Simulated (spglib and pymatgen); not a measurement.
YIn5Rh in P4/mmm

Space group P4/mmm (No. 123); a = 4.6378 Å, b = 4.6378 Å, c = 7.4429 Å, α = 90.00°, β = 90.00°, γ = 90.00°

```csv
atom,site,symmetry,x,y,z
Y,1a,4/mmm,0.0000,0.0000,0.0000
In,4i,2mm.,0.0000,0.5000,0.3014
In,1c,4/mmm,0.5000,0.5000,0.0000
Rh,1b,4/mmm,0.0000,0.0000,0.5000
```

The cell is strained by +2 % along [001]; perpendicular directions and fractional coordinates are kept.

### Question
What space group results, and how do the sites split?

### Answer
Tetragonal, point group 4/mmm (order 16, from 16), Pearson symbol tP7. Sites in one of the equivalent settings:

Space group P4/mmm (No. 123); a = b = 4.638 Å, c = 7.592 Å, α = β = γ = 90.00°

```csv
atom,site,symmetry,x,y,z
Y,1a,4/mmm,0.0000,0.0000,0.0000
In,4i,2mm.,0.0000,0.5000,0.3014
In,1c,4/mmm,0.5000,0.5000,0.0000
Rh,1b,4/mmm,0.0000,0.0000,0.5000
```

Structure: Materials Project mp-1206242, relaxed with DFT. Analysis: spglib and pymatgen, 0.01 Å.
